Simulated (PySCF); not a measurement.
Gas-phase reaction: Si₂H₆ + 2 SiH → 4 SiH₂

Method: PySCF energies plus ideal-gas RRHO corrections (1 bar). † marks an energy on the PBE0/def2-TZVP geometry and frequencies. CCSD(T) freezes the core. Open shells (unrestricted): SiH (multiplicity 2, electronic degeneracy 4); the rest are closed-shell singlets. Spin-orbit splitting is ignored; it lowers the true energy and changes the entropy of SiH. CCSD(T) isn't extrapolated to the basis-set limit; its ΔH°(298 K) is 252.4 kJ in def2-SVP and 256.0 kJ in def2-TZVPP. The harmonic model lacks anharmonicity and excited electronic states, which grow with temperature; levels with a mode under 35 cm⁻¹ are left out. Internal rotation in Si₂H₆ is treated as a harmonic vibration of one conformer, which makes the entropy rough. Warning, large T1 diagnostic: SiH (CCSD(T)/def2-TZVPP†).

ΔH° and ΔS° at 298 K: CCSD(T)/def2-SVP† 252 kJ, 159 J/K; CCSD(T)/def2-TZVPP† 256 kJ, 159 J/K; M06-2X/def2-TZVP† 249 kJ, 159 J/K.

Question: With the heat capacities included, give log10 K (1 bar) at 600, 800, 1200, 1800, 2500 K from CCSD(T)/def2-SVP†, CCSD(T)/def2-TZVPP†, M06-2X/def2-TZVP†.

Answer: 
```tsv
T (K)	CCSD(T)/def2-SVP†	CCSD(T)/def2-TZVPP†	M06-2X/def2-TZVP†
600	-13.7	-14.0	-13.5
800	-8.3	-8.6	-8.1
1200	-3.0	-3.2	-2.9
1800	0.3	0.2	0.4
2500	2.1	2.0	2.2
```
